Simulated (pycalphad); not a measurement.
# Phase fractions of Mg-0.48Mn-1.2Al (at.%)

Source of the numbers: pycalphad with the COST 507 light-alloy database (1999); pressure 1 atm. The data set is of 1999 and partly superseded. Phase fractions are per mole of atoms. Kinetics are ignored, which matters at the lower temperatures.

```csv
T (°C),liquid,β-Mn,hcp,AL8MN5_D810,AL11MN4
727,1.000,-,-,-,-
677,0.998,0.002,-,-,-
627,-,0.006,0.994,-,-
577,-,0.007,0.993,-,-
527,-,-,0.991,0.009,-
477,-,-,0.990,0.010,-
427,-,-,0.990,0.010,-
377,-,-,0.989,0.011,-
327,-,-,0.989,0.011,-
277,-,-,0.987,0.009,0.004
227,-,-,0.985,0.006,0.009
177,-,-,0.984,0.003,0.013
127,-,-,0.983,0.003,0.014
77,-,-,0.983,0.002,0.015
```

Database names, with the compositions (at.%) that they take in these runs: AL8MN5_D810: Al 50-58 Mn 42-50; AL11MN4: Al 73 Mn 27.
